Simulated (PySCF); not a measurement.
AlF, triplet, at a GFN2-xTB geometry (such geometries of metal compounds can be far from the true shape) (the spin is typed, not shown lowest). Base run: CCSD(T)/aug-cc-pVDZ (PySCF).

The PySCF input:
```python
from pyscf import gto, scf, cc

mol = gto.Mole()
mol.atom = '''
    Al   -0.000000   -0.000000   -0.688634
    F     0.000000    0.000000    0.994694
'''
mol.basis = 'aug-cc-pvdz'
mol.charge = 0
mol.spin = 2
mol.verbose = 4
mol.build()

mf = scf.UHF(mol)
mf.kernel()

mycc = cc.CCSD(mf)
mycc.kernel()
et = mycc.ccsd_t()
print('E(CCSD(T)) = %.10f' % (mycc.e_tot + et))
mf.analyze()
```

Each row names what was changed in the base input (with any setting that the change needs).

```json
[
 {"change": "base", "ΔE vs base (kcal/mol)": "0.000", "MP2 correlation (Eh)": "-0.24115", "CC correlation without the perturbative part (Eh)": "-0.24423", "basis functions": "50", "core-seconds (rough)": "10"},
 {"change": "cc.diis_space = 3", "ΔE vs base (kcal/mol)": "0.000", "MP2 correlation (Eh)": "-0.24115", "CC correlation without the perturbative part (Eh)": "-0.24423", "basis functions": "50", "core-seconds (rough)": "20"},
 {"change": "cc.diis_space = 10", "ΔE vs base (kcal/mol)": "0.000", "MP2 correlation (Eh)": "-0.24115", "CC correlation without the perturbative part (Eh)": "-0.24423", "basis functions": "50", "core-seconds (rough)": "10"},
 {"change": "density fitting = JK and correlation", "ΔE vs base (kcal/mol)": "-0.024", "MP2 correlation (Eh)": "-0.24118", "CC correlation without the perturbative part (Eh)": "-0.24431", "basis functions": "50", "core-seconds (rough)": "20"},
 {"change": "cc.conv_tol = 1e-9", "ΔE vs base (kcal/mol)": "0.000", "MP2 correlation (Eh)": "-0.24115", "CC correlation without the perturbative part (Eh)": "-0.24423", "basis functions": "50", "core-seconds (rough)": "20"},
 {"change": "cart = on", "ΔE vs base (kcal/mol)": "-7.20", "MP2 correlation (Eh)": "-0.25162", "CC correlation without the perturbative part (Eh)": "-0.25447", "basis functions": "54", "core-seconds (rough)": "20"},
 {"change": "frozen = 7", "ΔE vs base (kcal/mol)": "41.30", "MP2 correlation (Eh)": "-0.17715", "CC correlation without the perturbative part (Eh)": "-0.17965", "basis functions": "50", "core-seconds (rough)": "4"},
 {"change": "frozen = 5", "ΔE vs base (kcal/mol)": "4.28", "MP2 correlation (Eh)": "-0.23419", "CC correlation without the perturbative part (Eh)": "-0.23755", "basis functions": "50", "core-seconds (rough)": "6"},
 {"change": "method = ccsd", "ΔE vs base (kcal/mol)": "3.69", "MP2 correlation (Eh)": "-0.24115", "CC correlation without the perturbative part (Eh)": "-0.24423", "basis functions": "50", "core-seconds (rough)": "9"},
 {"change": "cc.direct = True", "ΔE vs base (kcal/mol)": "0.000", "MP2 correlation (Eh)": "-0.24115", "CC correlation without the perturbative part (Eh)": "-0.24423", "basis functions": "50", "core-seconds (rough)": "20"}
]
```

Open shells are given as the SCF converged; they aren't shown to be the lowest states, and a large step between rows can be another state.
